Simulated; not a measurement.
This concerns the energy of the planar defects of cell A: its excess over the perfect crystal divided by two times its cross-section, so a mean of the two. Reaction: 16 GaP (zinc blende) → cell A.

Cell A: a periodic cell of GaP (zinc blende, F-43m) with two planar defects parallel to (110), composition Ga16P16, 21.4 Å² in cross-section and 31.2 Å long, its in-plane vectors held at the host's; spin state with PBE: run without spin, k-point mesh 6×4×1.
```xyz
32
Lattice="3.8934 0.0000 0.0000 0.0000 5.5061 0.0000 0.0000 0.0000 31.1648" Properties=species:S:1:pos:R:3 pbc="T T T"
Ga     0.0000    -0.0963    -0.0385
Ga     0.0000     5.2955     7.8118
P      0.0000     5.6471    15.5799
P      0.0000     5.7170    23.3525
Ga     1.9467     2.5425     5.8228
Ga     1.9467     2.6567    13.6731
P      1.9467     2.9640    21.4469
P      1.9467     2.8941    29.2195
Ga     1.9467     2.5226     1.9254
Ga     1.9467     2.5415     9.7104
P      1.9467     2.9764    17.5680
P      1.9467     2.9630    25.3468
Ga     0.0000     5.2945     3.9242
Ga     0.0000     5.2756    11.7092
P      0.0000     5.7161    19.4526
P      0.0000     5.7294    27.2314
P      0.0000     1.1531     1.9856
P      0.0000     1.1665     9.7644
Ga     0.0000     1.6069    17.5077
Ga     0.0000     1.5881    25.2928
P      1.9467     3.9885    -0.0025
P      1.9467     3.9186     7.7701
Ga     1.9467     4.2259    15.5439
Ga     1.9467     4.3401    23.3942
P      1.9467     3.9195     3.8702
P      1.9467     3.9062    11.6490
Ga     1.9467     4.3411    19.5066
Ga     1.9467     4.3600    27.2916
P      0.0000     1.1655     5.8645
P      0.0000     1.2355    13.6371
Ga     0.0000     1.5871    21.4052
Ga     0.0000     1.4728    29.2555
```

Reference: GaP (zinc blende, F-43m), 2 atoms in the cell, a perfect crystal on lattice vectors that match the other cells', k-point mesh 6×4×11 on the run's own vectors.

Computed with an electronic-structure code (plane waves, PAW), the program's default PAW set, cutoff 420 eV, 500 eV for r2SCAN. The structures are at rest with PBE, within the held lattices; other levels are single points on them. HSE06 runs on coarser k-point meshes, mended by the PBE difference between the two meshes. Neutral cells; Fermi-Dirac smearing of at most 0.05 eV in the solids, energies taken to zero width. The lattices are those relaxed with PBE, so at other levels the solids can be strained, which adds to the spread. Larger cells are relaxed from a start prepared with the learned potential CHGNet, on a coarser mesh till forces fall under 0.03 eV/Å, which some starts already meet. A dispersion term (D3(BJ), or D4 for r2SCAN) was computed beside these levels and is taken off wherever the name lacks it. Static lattices, no vibrational contributions. The structures are the rest points that the relaxations reached, not proven lowest. Values are for these cell sizes. The meshes may leave some tens of mJ/m² unsettled. Cell A has symmetry Pnnm and got no random move, so less symmetric positions, which may lie lower, weren't tried. Values are rounded to 10 mJ/m².

Task: Give the value at the level PBE.

Result: 490 mJ/m², for 16 GaP (zinc blende) → cell A.

Task: What do the other levels give, and how wide is the spread?

Result: 
```
Method  value (mJ/m²)  less PBE
------  -------------  --------
r2SCAN            560        70
HSE06             570        80
```

The levels span 80 mJ/m², from PBE (490) to HSE06 (570).

The program is a first-principles code.
